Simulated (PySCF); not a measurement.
Gas-phase reaction: 2 SiI4 + 2 O = 4 I2 + Si2O2

Method: PySCF energies plus ideal-gas RRHO corrections (1 bar). † marks an energy on the PBE0/def2-TZVP geometry and frequencies. CCSD(T) freezes the core. Open shells (unrestricted): O (multiplicity 3, electronic degeneracy 9); the rest are closed-shell singlets. Spin-orbit splitting is ignored; it lowers the true energy and changes the entropy of O. B3LYP is the form with VWN-RPA correlation. I: scalar-relativistic def2 core potential, no spin-orbit coupling. Si2O2: computed as isolated molecules; such fragments, hydroxides, amides, oligomers or adducts are transient or little studied in the gas. CCSD(T) isn't extrapolated to the basis-set limit. The harmonic model lacks anharmonicity and excited electronic states, which grow with temperature; levels with a mode under 35 cm⁻¹ are left out. Soft modes under 120 cm⁻¹ make the harmonic entropy rough for SiI4.

ΔH° and ΔS° at 298 K: B3LYP/def2-TZVP† -476 kJ, 158 J/K; CCSD(T)/def2-SVP† -286 kJ, 158 J/K; HF/def2-TZVP† -34 kJ, 158 J/K.

### Question
With the heat capacities included, give log10 K (1 bar) at 1200, 1400, 1800, 2000, 2500 K from B3LYP/def2-TZVP†, CCSD(T)/def2-SVP†, HF/def2-TZVP†.

### Answer
```json
[
 {"T (K)": "1200", "B3LYP/def2-TZVP†": "27.8", "CCSD(T)/def2-SVP†": "19.6", "HF/def2-TZVP†": "8.6"},
 {"T (K)": "1400", "B3LYP/def2-TZVP†": "24.7", "CCSD(T)/def2-SVP†": "17.6", "HF/def2-TZVP†": "8.2"},
 {"T (K)": "1800", "B3LYP/def2-TZVP†": "20.4", "CCSD(T)/def2-SVP†": "14.9", "HF/def2-TZVP†": "7.6"},
 {"T (K)": "2000", "B3LYP/def2-TZVP†": "18.9", "CCSD(T)/def2-SVP†": "14.0", "HF/def2-TZVP†": "7.4"},
 {"T (K)": "2500", "B3LYP/def2-TZVP†": "16.2", "CCSD(T)/def2-SVP†": "12.2", "HF/def2-TZVP†": "6.9"}
]
```
